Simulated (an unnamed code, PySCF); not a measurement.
Reaction (SMILES): CO[Si](O)(O)O + 5 [H][H] (H2) -> C (CH4) + 4 O (H2O) + [SiH4] (SiH4)
Structures are relaxed separately at B3LYP-D3(BJ)/def2-TZVP in the unnamed code, one conformer each, not searched for the lowest. Frequencies are from the unnamed code or PySCF.

Wanted: energy of full hydrogenation (enthalpy at 298 K, with B3LYP-D3(BJ) rigid-rotor harmonic-oscillator terms), in kJ/mol. Correlated levels leave the core frozen unless marked. No spin-orbit coupling. Non-relativistic. CBS marks a two-point X^-3 extrapolation of the correlation energy; Hartree-Fock from the larger set.

```tsv
level	program	energy of full hydrogenation (kJ/mol)
revPBE/def2-TZVPD	unnamed code	[?]
PBE0/def2-TZVPD	unnamed code	246.5
B2PLYP-D4/def2-TZVPD	unnamed code + dftd4	[?]
CCSD/cc-pV(Q+d)Z	unnamed code	287.9
CCSD(T)/CBS(cc-pV(T+d)Z,cc-pV(Q+d)Z)	unnamed code	299.6
```

Complete the blanks.


- revPBE/def2-TZVPD, energy of full hydrogenation (kJ/mol): 223.3
- B2PLYP-D4/def2-TZVPD, energy of full hydrogenation (kJ/mol): 299.4
